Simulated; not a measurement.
# 3-layer 2H-TaOS (2H stacking) in a perpendicular field, part 3 of 4

Wanted: the out-of-plane response of the 3-layer 2H-TaOS (2H stacking). A positive field points along +c.

Plane-wave DFT, r2SCAN-D4, built-in PAW (the session's first sound run).

So far. Step 5 (Atoms held, field -0.05 V/Å): The dipole is -0.0398 e·Å, -0.0364 e·Å from its value without field.

## Step 6: Single point, field 0.1 V/Å

Input file input.yaml:

```yaml
crystal:
  lattice:
    - [3.1328715985, 0.0, 0.0]
    - [-1.5664357992, 2.7131463911, 0.0]
    - [0.0, 0.0, 31.9913135467]
  atoms:
    - { symbol: S, position: [0.3333333333, 0.6666666667, 0.2813263665], spin: 0.01 }
    - { symbol: Ta, position: [0.0, 0.0, 0.3331360325], spin: 0.23 }
    - { symbol: O, position: [0.3333333333, 0.6666666667, 0.3663085628], spin: 0.09 }
    - { symbol: S, position: [0.0, 0.0, 0.4576060172], spin: 0.01 }
    - { symbol: Ta, position: [0.3333333333, 0.6666666667, 0.5093510652], spin: 0.23 }
    - { symbol: O, position: [0.0, 0.0, 0.5425743054], spin: 0.09 }
    - { symbol: S, position: [0.3333333333, 0.6666666667, 0.6336254797], spin: 0.01 }
    - { symbol: Ta, position: [0.0, 0.0, 0.6853798144], spin: 0.23 }
    - { symbol: O, position: [0.3333333333, 0.6666666667, 0.7186736335], spin: 0.09 }
magnetization:
  spin_polarized: true
kpoints:
  mp_grid: { grid: [18, 18, 1] }
  band_path:
    path: [[0, 0, 0], [0.5, 0, 0], [0.33333333, 0.33333333, 0], [0, 0, 0]]
    npoints: 16
hamiltonian:
  xc: r2scan
  dispersion: d4
scf:
  occupations: { method: fermi_dirac, width: 0.02585 }
  convergence: { dr2_threshold: 1.0e-10 }
efield:
  axis: 3
  dipole_correction: true
  ramp_position: 0.9487
  ramp_width: 0.0903
  amplitude: 0.1
output:
  write_potential: true
  write_density: true
  volumetric_format: npy
```

On the command line:

```
$ dft run input.yaml --threads 4 --pin off --max-ram 12288MiB --backend cpu --events-out ev --progress --plain --runs-dir out
```

Numbers of over 12 decimals in the logs are rounded to 6 here.

What it wrote:

```text
[...]
Crystal: 9 atoms, lattice volume = 271.924 Å³
Basis set: ecut = 500 eV, 6885 PW (Γ), exchange–correlation on 96×96×960 points (64 copies of the dense FFT grid, shifted against one another)
Bands: 47, of which v1, the nominal top of the filled ones, is band 38 counted from 1 (37 counted from 0)
Symmetry: 6 space group operations
[...]
k-point 0 ↑: bands = [... 34 lower, 1.0993, 1.0993, 3.4530, 3.7005, 3.9226, 6.1737, 6.1737, 6.2146, ... 5 higher]
  k-point 1 ↑: bands = [... 34 lower, 1.0367, 1.0547, 3.4467, 3.6421, 3.8092, 6.0666, 6.1084, 6.1233, ... 5 higher]
  k-point 2 ↑: bands = [... 34 lower, 0.9236, 0.9415, 3.3362, 3.4140, 3.4716, 5.8926, 5.9473, 6.0092, ... 5 higher]
  k-point 36 ↓: bands = [... 34 lower, 0.3236, 0.3274, 3.3003, 3.3072, 3.3112, 5.6864, 5.6979, 5.7154, ... 5 higher]
[key lines of the parts left out:]
SCF converged after 26 iterations
Magnetization: 2.3108 μB (38.6554 up, 36.3446 down)
Free energy (F): -34265.056095 eV
Fermi energy:    2.914444 eV
Dipole field:    D = 0.046159 V/Å  (p = 0.069365 e·Å, saw-weighted, corrected)
```

Run time: 68 s. Hardware: 4 threads of AMD EPYC 9R14 (Zen 4), shared host; peak memory 2 GiB; 4.4 min of CPU time.

The dipole is 0.0694 e·Å, 0.0728 e·Å from its value without field.

## Step 7: Atoms held, field 0.2 V/Å

Changes to input.yaml since step 6:

```diff
@@ -33,3 +33,3 @@
   ramp_width: 0.0903
-  amplitude: 0.1
+  amplitude: 0.2
 output:
```

What it wrote:

```text
[...]
Crystal: 9 atoms, lattice volume = 271.924 Å³
Basis set: ecut = 500 eV, 6885 PW (Γ), exchange–correlation on 96×96×960 points (64 copies of the dense FFT grid, shifted against one another)
Bands: 47, of which v1, the nominal top of the filled ones, is band 38 counted from 1 (37 counted from 0)
Symmetry: 6 space group operations
[...]
k-point 0 ↑: bands = [... 34 lower, 1.0978, 1.0978, 3.4521, 3.6995, 3.9221, 6.1719, 6.1719, 6.2117, ... 5 higher]
  k-point 1 ↑: bands = [... 34 lower, 1.0341, 1.0532, 3.4457, 3.6412, 3.8087, 6.0659, 6.1062, 6.1215, ... 5 higher]
  k-point 2 ↑: bands = [... 34 lower, 0.9208, 0.9398, 3.3354, 3.4132, 3.4712, 5.8914, 5.9447, 6.0061, ... 5 higher]
  k-point 36 ↓: bands = [... 34 lower, 0.3233, 0.3276, 3.2970, 3.3067, 3.3109, 5.6834, 5.6975, 5.7183, ... 5 higher]
[key lines of the parts left out:]
SCF converged after 27 iterations
Magnetization: 2.3108 μB (38.6554 up, 36.3446 down)
Free energy (F): -34265.066672 eV
Fermi energy:    2.913997 eV
Dipole field:    D = 0.094607 V/Å  (p = 0.142171 e·Å, saw-weighted, corrected)
```

The job ended after 68 s (4 threads; peak memory 2 GiB).

The dipole is 0.142 e·Å, 0.146 e·Å from its value without field.

## Step 8: Atoms held, field 0.3 V/Å

Changes to input.yaml since step 7:

```diff
@@ -31,6 +31,8 @@
   dipole_correction: true
-  ramp_position: 0.9487
-  ramp_width: 0.0903
-  amplitude: 0.2
+  ramp_position: 0.9465
+  ramp_width: 0.0948
+  amplitude: 0.3
 output:
+  dos: { projected: true, e_range: [-6, 5] }
+  bader: true
   write_potential: true
@@ -38 +40,2 @@
   volumetric_format: npy
+  elf: true
```

What it wrote:

```text
[...]
Crystal: 9 atoms, lattice volume = 271.924 Å³
Basis set: ecut = 500 eV, 6885 PW (Γ), exchange–correlation on 96×96×960 points (64 copies of the dense FFT grid, shifted against one another)
Bands: 47, of which v1, the nominal top of the filled ones, is band 38 counted from 1 (37 counted from 0)
Symmetry: 6 space group operations
[...]
1     Ta      2.0878     0.0017     0.5526
     2      O     -1.2338     0.0012     0.1383
     3      S     -0.8567     0.0029     0.0655
     4     Ta      2.0898     0.0017     0.5636
     5      O     -1.2341     0.0012     0.1392
     6      S     -0.8571     0.0029     0.0675
     7     Ta      2.0975     0.0018     0.5762
     8      O     -1.2198     0.0012     0.1456
  estimated error of the sums over rays = 4.5e-4 e
[key lines of the parts left out:]
SCF converged after 30 iterations
Magnetization: 2.3107 μB (38.6554 up, 36.3446 down)
Free energy (F): -34265.084530 eV
Fermi energy:    2.912849 eV
Dipole field:    D = 0.143070 V/Å  (p = 0.214998 e·Å, saw-weighted, corrected)
```

The job ended after 89 s (4 threads; peak memory 2 GiB; 5.8 min of CPU time).

The dipole is 0.215 e·Å, 0.218 e·Å from its value without field.

## Step 9: Response, atoms held

This step: plane-wave DFT, r2SCAN-D4, built-in PAW; response to a field along the normal, atoms held.

The dipoles give the slope, and the difference of two potentials shows where the field is screened.

Numbers from this step:

| Item | Value |
| --- | --- |
| equivalent conductor thickness p/(ε₀AE) | 15.50 Å |
| distance between the outer atoms | 13.99 Å |

Table of dipole of the cell by applied field:

```tsv
applied field (V/Å)	dipole of the cell (e·Å)
-0.050	-0.0398
0.000	-0.00343
0.050	0.0330
0.100	0.0694
0.200	0.142
0.300	0.215
```

The total moment stays at 2.31 μB for applied field from -0.05 to 0.3 V/Å.

Local field over the applied field, running mean. From the potentials at -0.05 and 0.05 V/Å; running mean over 2.5 Å. Local field over applied field against z:

z (Å), local field over applied field and a bar from the least value:
```
        5      0.998 ##############################
        6      0.978 #############################
        7      0.835 #########################
        8      0.510 ################
        9      0.188 ######
       10      0.048 ##
       11      0.020 #
       12     -0.013 
       13     -0.011 
       14     -0.006 
       15     -0.002 #
       16     -0.001 #
       17     -0.004 #
       18     -0.010 
       19     -0.016 
       20     -0.022 
       21      0.002 #
       22      0.083 ###
       23      0.334 ##########
       24      0.674 ####################
       25      0.929 ############################
       26      0.994 ##############################
       27      1.000 ##############################
```

The induced electron density oscillates, so the rows of the table below give means over windows of 1 Å about each position, cut where the curve ends. Its maxima inside the range that stand out by 2 % of the span (Å: e/Å³ per V/Å): 8.0: 0.00362, 9.2: 0.00130, 10.7: 0.00204, 11.9: 2.4e-4, 20.7: 2.1e-4, 22.4: 2.0e-4, 23.1: -0.00166. Its minima: 8.8: 0.00106, 10.0: -0.00114, 11.2: -6.4e-4, 20.1: -6.2e-5, 21.9: -0.00128, 22.8: -0.00211, 23.6: -0.00369.

Electrons, planar mean, per unit field. Induced electron density against z; means over each step:

```tsv
z (Å)	induced electron density (e/Å³ per V/Å)
5	8.9e-6
6	1.2e-4
7	0.00107
8	0.00307
9	0.00119
10	-3.9e-4
11	4.7e-4
12	8.6e-5
13	-2.7e-5
14	-4.6e-5
15	-1.0e-5
16	5.2e-6
17	1.9e-5
18	5.1e-5
19	3.3e-5
20	1.4e-5
21	-1.3e-4
22	-5.9e-4
23	-0.00197
24	-0.00255
25	-3.9e-4
26	-2.8e-5
27	-1.7e-6
```

By hand: between -0.05 and 0.05 V/Å the dipole changes by 0.07278 e·Å, a slope of 0.7278 e·Å²/V. A perfect conductor of thickness t has p = ε₀AEt, so t = 180.95 × 0.7278 / 8.500 = 15.49 Å (e/ε₀ = 180.95 V·Å, A in Å²).

The induced dipole is that of a conductor 15.50 Å thick.

## Step 10: Field on, atoms free, field 0.1 V/Å

This step: plane-wave DFT, r2SCAN-D4, built-in PAW.

Now the atoms may follow the field. A weak field makes forces of meV/Å to tens of meV/Å, so the force tolerance is set well below the usual one.

Changes to input.yaml since step 8:

```diff
@@ -18,6 +18,3 @@
 kpoints:
-  mp_grid: { grid: [18, 18, 1] }
-  band_path:
-    path: [[0, 0, 0], [0.5, 0, 0], [0.33333333, 0.33333333, 0], [0, 0, 0]]
-    npoints: 16
+  mp_grid: { grid: [12, 12, 1] }
 hamiltonian:
@@ -31,8 +28,9 @@
   dipole_correction: true
-  ramp_position: 0.9465
-  ramp_width: 0.0948
-  amplitude: 0.3
+  ramp_position: 0.9487
+  ramp_width: 0.0903
+  amplitude: 0.1
+relax:
+  f_tol: 0.001
+  max_steps: 60
 output:
-  dos: { projected: true, e_range: [-6, 5] }
-  bader: true
   write_potential: true
@@ -40,2 +38 @@
   volumetric_format: npy
-  elf: true
```

What it wrote:

```text
[...]
Crystal: 9 atoms, lattice volume = 271.924 Å³
Basis set: ecut = 500 eV, 6885 PW (Γ), exchange–correlation on 96×96×960 points (64 copies of the dense FFT grid, shifted against one another)
Bands: 47, of which v1, the nominal top of the filled ones, is band 38 counted from 1 (37 counted from 0)
Symmetry: 6 space group operations
k-points: 19 of 144 (time reversal used)
[...]
Starting moments: Σ|m| = 0.99 μB on 9 of 9 sites
[...]
SCF iter   1: F=—  HF=-34251.270315 eV  |F-HF|=—  |Δ(HF+E_count)|=         —  Δρ=2.84e-2 (↑2.66e-2 ↓2.84e-2)  dr2=3.19e1  dr2_τ=2.02e-1  dr2_m=1.70e-2  M=0.580 μB ∫|m|=0.629 μB  β_m=0.72  ethr=3.10e-3  p=-0.000 e·Å  D=-1.31e-8 V/Å  ΔV_dip=0.00 eV  dr2_dipole=1.47e1  V_vac-E_F(+/−)=7.48/4.63 eV  ⟨swp⟩=8.6  Hψ=8787  notcnv=0
[...]
SCF iter  27: F=-34265.058407 eV  HF=-34265.058407 eV  |F-HF|=5.02e-10  |Δ(HF+E_count)|=  3.20e-10  Δρ=3.75e-8 (↑2.70e-8 ↓3.75e-8)  dr2=5.34e-11  dr2_τ=1.51e-13  dr2_m=5.81e-13  M=2.211 μB ∫|m|=2.290 μB  ethr=1.00e-12  p=0.069 e·Å  D=4.61e-2 V/Å  ΔV_dip=-1.48 eV  dr2_dipole=2.90e-12  V_vac-E_F(+/−)=6.33/4.97 eV  ⟨swp⟩=6.9  Hψ=8921  notcnv=0
SCF 1 converged in 27 iterations: F = -34265.058407 eV  dr2 = 5.34e-11
[...]
relax step   1: F+E_penalty+E_count = -34265.05840658 eV  Δ(F+E_penalty+E_count) = +0.000e0 eV  max|allowed force component| = 3.323e-2 eV/Å  Δτ_max = 0.0000 Å  (27 SCF iters, accepted)
[...]
SCF iter  15: F=-34265.058413 eV  HF=-34265.058413 eV  |F-HF|=1.14e-9  |Δ(HF+E_count)|=  5.89e-10  Δρ=5.94e-8 (↑5.94e-8 ↓5.84e-8)  dr2=3.08e-11  dr2_τ=3.70e-13  dr2_m=3.92e-13  M=2.211 μB ∫|m|=2.290 μB  ethr=1.00e-12  p=0.070 e·Å  D=4.66e-2 V/Å  ΔV_dip=-1.49 eV  dr2_dipole=6.14e-12  V_vac-E_F(+/−)=6.32/4.97 eV  ⟨swp⟩=6.3  Hψ=10263  notcnv=0
SCF 2 converged in 15 iterations: F = -34265.058413 eV  dr2 = 3.08e-11
relax step   2: F+E_penalty+E_count = -34265.05841279 eV  Δ(F+E_penalty+E_count) = -6.201e-6 eV  max|allowed force component| = 9.775e-3 eV/Å  Δτ_max = 0.0126 Å  (15 SCF iters, accepted)
SCF iter   1: F=—  HF=-34265.056222 eV  |F-HF|=—  |Δ(HF+E_count)|=         —  Δρ=2.71e-4 (↑2.38e-4 ↓2.71e-4)  dr2=3.44e-4  dr2_τ=2.17e-3  dr2_m=1.48e-5  M=2.211 μB ∫|m|=2.290 μB  β_m=1.00  ethr=5.72e-6  p=0.070 e·Å  D=4.66e-2 V/Å  ΔV_dip=-1.49 eV  dr2_dipole=4.19e-6  V_vac-E_F(+/−)=6.32/4.97 eV  ⟨swp⟩=2.7  Hψ=4012  notcnv=0  defer=81
[...]
SCF iter  15: F=-34265.058455 eV  HF=-34265.058455 eV  |F-HF|=4.58e-10  |Δ(HF+E_count)|=  1.16e-10  Δρ=2.72e-8 (↑2.20e-8 ↓2.72e-8)  dr2=4.49e-11  dr2_τ=8.17e-14  dr2_m=2.46e-13  M=2.211 μB ∫|m|=2.290 μB  ethr=1.00e-12  p=0.070 e·Å  D=4.65e-2 V/Å  ΔV_dip=-1.49 eV  dr2_dipole=2.32e-11  V_vac-E_F(+/−)=6.32/4.97 eV  ⟨swp⟩=5.8  Hψ=8938  notcnv=0
SCF 3 converged in 15 iterations: F = -34265.058455 eV  dr2 = 4.49e-11
relax step   3: F+E_penalty+E_count = -34265.05845488 eV  Δ(F+E_penalty+E_count) = -4.210e-5 eV  max|allowed force component| = 1.167e-3 eV/Å  Δτ_max = 0.0068 Å  (15 SCF iters, accepted)
SCF iter   1: F=—  HF=-34265.058454 eV  |F-HF|=—  |Δ(HF+E_count)|=         —  Δρ=5.85e-6 (↑5.15e-6 ↓5.85e-6)  dr2=1.51e-7  dr2_τ=1.07e-6  dr2_m=7.23e-9  M=2.211 μB ∫|m|=2.290 μB  β_m=1.00  ethr=2.05e-9  p=0.070 e·Å  D=4.65e-2 V/Å  ΔV_dip=-1.49 eV  dr2_dipole=4.48e-9  V_vac-E_F(+/−)=6.32/4.97 eV  ⟨swp⟩=3.1  Hψ=4113  notcnv=0  defer=81
[...]
SCF iter   9: F=-34265.058455 eV  HF=-34265.058455 eV  |F-HF|=8.15e-10  |Δ(HF+E_count)|=  4.00e-10  Δρ=3.55e-8 (↑2.97e-8 ↓3.55e-8)  dr2=2.49e-11  dr2_τ=1.39e-13  dr2_m=2.77e-13  M=2.211 μB ∫|m|=2.290 μB  ethr=1.00e-12  p=0.070 e·Å  D=4.65e-2 V/Å  ΔV_dip=-1.49 eV  dr2_dipole=1.57e-17  V_vac-E_F(+/−)=6.32/4.97 eV  ⟨swp⟩=7.0  Hψ=8807  notcnv=0
SCF 4 converged in 9 iterations: F = -34265.058455 eV  dr2 = 2.49e-11
relax step   4: F+E_penalty+E_count = -34265.05845492 eV  Δ(F+E_penalty+E_count) = -3.869e-8 eV  max|allowed force component| = 6.432e-4 eV/Å  Δτ_max = 0.0001 Å  (9 SCF iters, accepted)
[...]
the band table was solved once a step of the walk had ended and its energy, with any forces and stress, was formed, with the checks that follow a solve (8615 applications of the Hamiltonian). They found nothing against the state; the energy, forces and stress were not computed again (output.eigenvalues in the input reference)
[...]
SCF iter   2: F=-34265.058455 eV  HF=-34265.058455 eV  |F-HF|=6.48e-10  |Δ(HF+E_count)|=  1.67e-10  Δρ=2.83e-8 (↑2.24e-8 ↓2.83e-8)  dr2=3.26e-11  dr2_τ=7.45e-14  dr2_m=1.32e-13  M=2.211 μB ∫|m|=2.290 μB  ethr=1.00e-12  p=0.070 e·Å  D=4.65e-2 V/Å  ΔV_dip=-1.49 eV  dr2_dipole=4.59e-15  V_vac-E_F(+/−)=6.32/4.97 eV  ⟨swp⟩=6.0  Hψ=8996  notcnv=0
SCF 5 converged in 2 iterations: F = -34265.058455 eV  dr2 = 3.26e-11
[...]
SCF converged after 2 iterations
[...]
Magnetization: 2.2111 μB (38.6055 up, 36.3945 down)
Absolute magnetization: 2.2897 μB (∫|ρ↑−ρ↓|, with the PAW one-centre terms)
[...]
Per-site moments (μB) at R_I (Å): [(0.00820119, 1.011916), (0.227264, 0.865080), (0.085238, 0.865080), (0.00939176, 1.011314), (0.229701, 0.865432), (0.084492, 0.865432), (0.00958654, 1.011624), (0.232083, 0.865518), (0.085866, 0.865518)]
Free energy (F): -34265.058455 eV
[...]
Internal energy: -34265.048841 eV  (E = F + TS)
E sigma→0 (E₀):  -34265.053648 eV
Entropy (-TS):   -0.009614 eV (-1.068 meV/atom)
Fermi energy:    2.911878 eV
Dipole field:    D = 0.046512 V/Å  (p = 0.069896 e·Å, saw-weighted, corrected)
Work function:   not extracted (applied field tilts the vacuum); planar V_es + V_field profile in the machine report
[...]
--- Forces (eV/Å), atoms counted from 1 ---
  atom   1  S      0.00000000    -0.00000000    -0.00023186
  atom   2  Ta    -0.00000000    -0.00000000     0.00064317
  atom   3  O      0.00000000    -0.00000000    -0.00038675
  atom   4  S      0.00000000     0.00000000     0.00005494
  atom   5  Ta     0.00000000     0.00000000    -0.00002716
  atom   6  O      0.00000000     0.00000000    -0.00002560
  atom   7  S      0.00000000    -0.00000000     0.00020043
  atom   8  Ta    -0.00000000    -0.00000000    -0.00024468
  atom   9  O      0.00000000    -0.00000000     0.00002027
  max |Σ_I F_I| component: 2.76e-6 eV/Å
--- Band table (eV; the first three rows and the last of 38) ---
  k-point 0 ↑: bands = [... 34 lower, 1.1072, 1.1072, 3.4781, 3.7282, 3.9473, 6.1857, 6.1857, 6.2298, ... 5 higher]
  k-point 1 ↑: bands = [... 34 lower, 0.9952, 1.0118, 3.4380, 3.5795, 3.6881, 5.9867, 6.0444, 6.0967, ... 5 higher]
  k-point 2 ↑: bands = [... 34 lower, 0.7991, 0.8144, 3.0087, 3.0400, 3.0603, 5.7583, 5.8080, 5.8764, ... 5 higher]
  k-point 18 ↓: bands = [... 34 lower, 0.3198, 0.3273, 3.2896, 3.2934, 3.2971, 5.6743, 5.6827, 5.6982, ... 5 higher]
--- Relaxed structure (4 steps of the walk, 4 accepted, 0 SCFs on fresh bases) ---
  F+E_penalty+E_count = -34265.05845492 eV   max|allowed force component| = 6.432e-4 eV/Å
  atoms:
    - { symbol: S, position: [0.333333, 0.666667, 0.281572] }
[...]
- { symbol: O, position: [0.333333, 0.666667, 0.366548] }
    - { symbol: S, position: [0, -2.1701890401338448e-17, 0.457527] }
    - { symbol: Ta, position: [0.333333, 0.666667, 0.509260] }
    - { symbol: O, position: [0, -2.1701890401338454e-17, 0.542489] }
    - { symbol: S, position: [0.333333, 0.666667, 0.633478] }
    - { symbol: Ta, position: [0, -2.1701890401338512e-17, 0.685246] }
    - { symbol: O, position: [0.333333, 0.666667, 0.718488] }
```

Run time: 82 s. Hardware: 4 threads; peak memory 1.6 GiB; 5.3 min of CPU time.

The steps of the relaxation:

```tsv
step	energy less that of the first step (eV)	largest force component (eV/Å)
1	0.0000	0.0332
2	0.0000	0.0098
3	0.0000	0.0012
4	0.0000	0.0006
```

The run keeps the 6 symmetry operations that it works with, so distortions that break them were not tested.

The relaxed structure:

```xyz
9
Lattice="3.1329 0.0000 0.0000 -1.5664 2.7131 0.0000 0.0000 0.0000 31.9913" Properties=species:S:1:pos:R:3
S     0.0000    1.8088    9.0078
Ta    0.0000    0.0000   10.6650
O     0.0000    1.8088   11.7264
S     0.0000    0.0000   14.6369
Ta    0.0000    1.8088   16.2919
O     0.0000    0.0000   17.3549
S     0.0000    1.8088   20.2658
Ta    0.0000    0.0000   21.9219
O     0.0000    1.8088   22.9854
```

This step gave:

| Item | Value |
| --- | --- |
| energy at zero smearing | -34265.0536 eV |
| total moment | 2.211 μB |
| dipole along the normal | 0.06990 e·Å |

The relaxation took 4 steps and lowered the energy by 4.8e-5 eV; the largest force on the free atoms ends at 6.4e-4 eV/Å.

The dipole is 0.0699 e·Å, 0.0733 e·Å from its value without field.

## Step 11: Relaxing in the field, field -0.1 V/Å

The opposite sign, again from the field-free geometry; the difference of the two cancels what relaxes without a field.

Changes to input.yaml since step 10:

```diff
@@ -30,3 +30,3 @@
   ramp_width: 0.0903
-  amplitude: 0.1
+  amplitude: -0.1
 relax:
```

What it wrote:

```text
[...]
Crystal: 9 atoms, lattice volume = 271.924 Å³
Basis set: ecut = 500 eV, 6885 PW (Γ), exchange–correlation on 96×96×960 points (64 copies of the dense FFT grid, shifted against one another)
Bands: 47, of which v1, the nominal top of the filled ones, is band 38 counted from 1 (37 counted from 0)
Symmetry: 6 space group operations
[...]
- { symbol: O, position: [0.333333, 0.666667, 0.366553] }
    - { symbol: S, position: [0, -2.1701890401338457e-17, 0.457538] }
    - { symbol: Ta, position: [0.333333, 0.666667, 0.509273] }
    - { symbol: O, position: [0, -2.1701890401338442e-17, 0.542498] }
    - { symbol: S, position: [0.333333, 0.666667, 0.633459] }
[...]
- { symbol: O, position: [0.333333, 0.666667, 0.718541] }
[key lines of the parts left out:]
SCF converged after 2 iterations
Magnetization: 2.2111 μB (38.6056 up, 36.3944 down)
Free energy (F): -34265.059181 eV
Fermi energy:    2.902434 eV
Dipole field:    D = -0.051330 V/Å  (p = -0.077136 e·Å, saw-weighted, corrected)
```

Wall time 87 s (4 threads); peak memory 1.6 GiB.

Relaxation path:

```tsv
step	energy less that of the first step (eV)	largest force component (eV/Å)
1	0.0000	0.0544
2	0.0000	0.0147
3	-0.0001	0.0033
4	-0.0001	0.0008
```

Forces are held to the 6 operations that the run works with; a distortion that breaks them can't arise in this run.

The relaxed structure:

```xyz
9
Lattice="3.1329 0.0000 0.0000 -1.5664 2.7131 0.0000 0.0000 0.0000 31.9913" Properties=species:S:1:pos:R:3
S     0.0000    1.8088    9.0077
Ta    0.0000    0.0000   10.6651
O     0.0000    1.8088   11.7265
S     0.0000    0.0000   14.6372
Ta    0.0000    1.8088   16.2923
O     0.0000    0.0000   17.3552
S     0.0000    1.8088   20.2652
Ta    0.0000    0.0000   21.9197
O     0.0000    1.8088   22.9871
```

This step gave:

```
energy at zero smearing : -34265.0544 eV
dipole along the normal : -0.07714 e·Å
```

The relaxation took 4 steps and lowered the energy by 7.5e-5 eV; the largest force on the free atoms ends at 7.7e-4 eV/Å.

The dipole is -0.0771 e·Å, -0.0737 e·Å from its value without field.

(Continued in part 4 of 4.)

[Logs are printed without paths, hosts, clocks, repeated set-up lines and the standing remarks that a program may print on its own settings, such as how far it seeks lower states.]

[Hosts, paths, dates, database ids (printed as entryN), source tags and the programs' standing remarks are cut or masked in the printed files.]

[Maps of the electrostatic potential energy from the program leave out the sawtooth potential of an applied field or a dipole correction, so their vacuum need not be flat; planar profiles and work functions include it.]
